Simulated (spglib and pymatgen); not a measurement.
```cif
data_Br18Fe6
_chemical_formula_sum 'Fe6 Br18'
_space_group_name_H-M_alt 'R-3 :H'
_space_group_IT_number 148
_space_group_name_Hall '-R 3'
_cell_length_a 6.48164
_cell_length_b 6.48164
_cell_length_c 18.95222
_cell_angle_alpha 90.000
_cell_angle_beta 90.000
_cell_angle_gamma 120.000
loop_
_atom_site_label
_atom_site_type_symbol
_atom_site_symmetry_multiplicity
_atom_site_Wyckoff_symbol
_atom_site_fract_x
_atom_site_fract_y
_atom_site_fract_z
_atom_site_occupancy
Fe1 Fe 6 c 0.00000 0.00000 0.33370 1
Br1 Br 18 f 0.02357 0.33273 0.25622 1
```

Task: List the strongest reflections for Cu Kα radiation (λ = 1.54184 Å).

Result: Simulated powder pattern, Cu Kα, λ = 1.54184 Å (kinematic, ideal powder, no thermal factors, no anomalous dispersion; the 30 strongest lines at most, above 1 %, up to 2θ = 90°):

| 2θ (°) | d (Å) | I/Imax (%) | hkl |
|---|---|---|---|
| 14.02 | 6.317 | 20 | (0003) |
| 16.47 | 5.382 | 12 | (1 0 -1 1) |
| 18.37 | 4.830 | 7.2 | (0 1 -1 2) |
| 27.52 | 3.241 | 5.7 | (1 1 -2 0) |
| 28.25 | 3.159 | 15 | (0006) |
| 31.01 | 2.884 | 100 | (1 1 -2 3)+(2 -1 -1 3) |
| 37.24 | 2.415 | 1.5 | (0 2 -2 4) |
| 39.85 | 2.262 | 37 | (1 1 -2 6)+(2 -1 -1 6) |
| 39.97 | 2.256 | 2.2 | (2 0 -2 5) |
| 43.72 | 2.070 | 2.1 | (1 2 -3 2)+(3 -2 -1 2) |
| 46.61 | 1.949 | 1.9 | (0 2 -2 7) |
| 46.92 | 1.936 | 2.2 | (2 1 -3 4)+(3 -1 -2 4) |
| 48.66 | 1.871 | 25 | (3 0 -3 0) |
| 49.22 | 1.851 | 1.3 | (1 2 -3 5)+(3 -2 -1 5) |
| 50.90 | 1.794 | 3.9 | (3 0 -3 3)+(0 3 -3 3) |
| 51.77 | 1.766 | 24 | (2 -1 -1 9)+(1 1 -2 9) |
| 57.22 | 1.610 | 10 | (0 3 -3 6)+(3 0 -3 6) |
| 58.43 | 1.579 | 4.5 | (0 0 0 12) |
| 58.83 | 1.570 | 14 | (4 -2 -2 3)+(2 2 -4 3) |
| 59.58 | 1.552 | 2.1 | (4 -3 -1 1)+(1 3 -4 1) |
| 60.24 | 1.536 | 2.0 | (4 -1 -3 2)+(3 1 -4 2) |
| 64.65 | 1.442 | 7.5 | (4 -2 -2 6)+(2 2 -4 6) |
| 65.78 | 1.420 | 2.8 | (1 1 -2 12)+(2 -1 -1 12) |
| 73.78 | 1.284 | 7.5 | (2 2 -4 9)+(4 -2 -2 9) |
| 79.40 | 1.207 | 9.8 | (0 3 -3 12)+(3 0 -3 12) |
| 79.75 | 1.203 | 9.7 | (1 4 -5 3)+(4 1 -5 3) |
| 81.82 | 1.177 | 4.1 | (2 -1 -1 15)+(1 1 -2 15) |
| 83.04 | 1.163 | 1.3 | (3 2 -5 7)+(5 -2 -3 7) |
| 84.91 | 1.142 | 6.6 | (4 1 -5 6)+(1 4 -5 6) |
| 85.94 | 1.131 | 1.2 | (4 -2 -2 12)+(2 2 -4 12) |

The structure is the DFT-relaxed one (GGA, GGA+U or r2SCAN) of Materials Project entry mp-23232. (spglib and pymatgen; tolerance 0.01 Å.)
